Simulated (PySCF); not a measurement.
Gas-phase reaction: 3 B2O2 → 3 B2O + O3

Energies from PySCF, thermal terms from the rigid-rotor harmonic-oscillator model, ideal gas at 1 bar. 'Table' is the NASA 1993 thermochemical table (part measured, part estimated). After a fit of one offset per element over all species, the range-separated, M06-2X, PBE0/def2-QZVP and CCSD(T)/def2-TZVPP enthalpies, where run, lie to one side of the table for B2O (+77 kJ/mol), O3 (+19 kJ/mol): a fault of the table's entry, another state or a shared error of the levels is possible; this was not checked at source. † marks an energy on the PBE0/def2-TZVP geometry and frequencies; other levels use their own. MP2 and CCSD(T) freeze the core. 6-31G* has spherical d functions here. All species are closed-shell singlets. B3LYP is the form with VWN-RPA correlation. For this reaction the table lies outside the span of B3LYP, CCSD(T), M06-2X, MP2, PBE0, r2SCAN, ωB97M-V, ωB97X-V in their largest bases here; which side is off was not settled. MP2 isn't extrapolated to the basis-set limit. CCSD(T) isn't extrapolated to the basis-set limit. Strong static correlation: B2O, O3. The table's entry may be an old estimate for B2O2, B2O (not checked at source). Warning, large T1 diagnostic: B2O2, O3 (CCSD(T)/def2-TZVPP†).

| level | ΔH°(298 K), kJ |
|---|---|
| table | 1798.6 |
| B3LYP/6-31G* | 2121.8 |
| B3LYP/def2-TZVP† | ? |
| CCSD(T)/def2-TZVPP† | ? |
| MP2/def2-TZVPP† | 2181.7 |
| r2SCAN/def2-TZVP† | 2120.9 |
| LDA/def2-TZVP† | ? |

**Question.** Complete the blanks.

**Answer.** 
- B3LYP/def2-TZVP†, ΔH°(298 K), kJ: 2093.8
- CCSD(T)/def2-TZVPP†, ΔH°(298 K), kJ: 2011.9
- LDA/def2-TZVP†, ΔH°(298 K), kJ: 2157.4
